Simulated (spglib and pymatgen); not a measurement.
# Na5Zr2F13: one structure

Space group C2/m (No. 12); a = 11.519 Å, b = 5.465 Å, c = 8.377 Å, α = γ = 90.00°, β = 97.25°

```
atom  site  symmetry       x       y       z
----  ----  --------  ------  ------  ------
Na      4i         m  0.3356  0.0000  0.0717
Na      4i         m  0.2218  0.0000  0.6544
Na      2d       2/m  0.0000  0.5000  0.5000
Zr      4i         m  0.0736  0.0000  0.2453
F       8j         1  0.1827  0.2393  0.1429
F       8j         1  0.4372  0.2600  0.2507
F       8j         1  0.1342  0.2282  0.4322
F       2a       2/m  0.0000  0.0000  0.0000
```

Compute the powder pattern for Ag Kα radiation (λ = 0.560885 Å).

Simulated powder pattern, Ag Kα, λ = 0.560885 Å (kinematic, ideal powder, no thermal factors, no anomalous dispersion; the 30 strongest lines at most, above 1 %, up to 2θ = 30°):

| 2θ (°) | d (Å) | I/Imax (%) | hkl |
|---|---|---|---|
| 5.63 | 5.713 | 14 | (200) |
| 6.41 | 5.013 | 22 | (-2 0 1) |
| 6.52 | 4.930 | 79 | (110) |
| 7.22 | 4.453 | 31 | (201) |
| 7.40 | 4.345 | 16 | (-1 1 1) |
| 7.74 | 4.155 | 31 | (002) |
| 8.98 | 3.582 | 12 | (-2 0 2) |
| 9.85 | 3.266 | 13 | (-1 1 2) |
| 10.40 | 3.095 | 74 | (112) |
| 10.62 | 3.030 | 100 | (-3 1 1) |
| 11.37 | 2.830 | 8.8 | (311) |
| 13.42 | 2.399 | 7.7 | (-2 2 1) |
| 16.34 | 1.974 | 11 | (313) |
| 16.45 | 1.960 | 19 | (-4 2 1) |
| 17.03 | 1.893 | 54 | (-2 2 3) |
| 17.12 | 1.885 | 58 | (421) |
| 17.18 | 1.878 | 35 | (204)+(114) |
| 17.47 | 1.847 | 7.8 | (-4 2 2) |
| 17.72 | 1.820 | 24 | (-6 0 2) |
| 17.99 | 1.794 | 11 | (223) |
| 19.52 | 1.654 | 8.7 | (024)+(602) |
| 19.70 | 1.639 | 13 | (132) |
| 19.82 | 1.629 | 17 | (-3 3 1) |
| 20.17 | 1.602 | 9.6 | (-1 1 5) |
| 20.31 | 1.591 | 12 | (513) |
| 20.52 | 1.574 | 8.0 | (-5 1 4) |
| 20.66 | 1.564 | 10 | (710) |
| 23.69 | 1.366 | 12 | (040) |
| 26.57 | 1.220 | 7.4 | (-5 3 4)+(425) |
| 29.41 | 1.105 | 7.2 | (244) |

The structure is the DFT-relaxed one (GGA, GGA+U or r2SCAN) of Materials Project entry mp-555272. By spglib and pymatgen, symprec 0.01 Å.
